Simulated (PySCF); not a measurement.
Isomers of CH5BSi. All species are isolated molecules in the gas phase. One relaxed conformer stands for each flexible species; it need not be the lowest. Strings in code marks are SMILES.

Computed with PySCF with r2SCAN-D4/def2-TZVP. All candidates: neutral, multiplicity 1. Delta-SCF ions had no search for a lower state. Excitations are Tamm–Dancoff values on a coarser integration grid. The basis has no diffuse functions, so Rydberg states are missing or too high.

```json
{
  "brightest of the four lowest singlets (TDA)": "5.00 eV",
  "S1 excitation (TDA)": "4.38 eV",
  "vertical ionisation energy (Delta-SCF)": "9.47 eV"
}
```

Problem. Identify which member has these values.
A. `B1C[SiH2]1`
B. `B[SiH]=C`
C. `CB=[SiH2]`
D. `BC=[SiH2]`

Solution. D, `BC=[SiH2]`. The others give `B[SiH]=C`: 4.21 eV, 4.21 eV, 8.82 eV; `B1C[SiH2]1`: 5.83 eV, 4.40 eV, 9.02 eV; `CB=[SiH2]`: 4.83 eV, 2.10 eV, 7.61 eV
